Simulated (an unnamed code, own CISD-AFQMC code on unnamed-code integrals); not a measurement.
CHNO, SMILES `N#CO` (charge 0, multiplicity 1).

Cartesian coordinates (Å):
SMILES: N#CO
```xyz
4

N      1.5875     0.1308    -0.3177
C      0.4742    -0.0940    -0.1206
O     -0.7561    -0.4144     0.0997
H     -1.3056     0.3776     0.1664
```
Charge 0, multiplicity 1.

Frozen-core energies in cc-pVTZ from the unnamed code at a geometry from PBE0-D3(BJ)/def2-TZVP; the HF reference has <S^2> = 0.00 and the T1 diagnostic is 0.014.

```json
[
 {"level": "HF", "energy (Ha)": "-167.79092", "difference from CCSDT(Q) (mHa)": "605.12"},
 {"level": "MP2", "energy (Ha)": "-168.36654", "difference from CCSDT(Q) (mHa)": "29.51"},
 {"level": "CCSD", "energy (Ha)": "-168.36740", "difference from CCSDT(Q) (mHa)": "28.65"},
 {"level": "CCSD(T)", "energy (Ha)": "-168.39428", "difference from CCSDT(Q) (mHa)": "1.77"},
 {"level": "CCSDT", "energy (Ha)": "-168.39398", "difference from CCSDT(Q) (mHa)": "2.06"},
 {"level": "phaseless AFQMC, CISD trial (own CISD-AFQMC code on the unnamed code integrals; ±0.40 mHa)", "energy (Ha)": "-168.39520", "difference from CCSDT(Q) (mHa)": "0.85"},
 {"level": "CCSDT(Q)", "energy (Ha)": "-168.39605", "difference from CCSDT(Q) (mHa)": "0.00"}
]
```
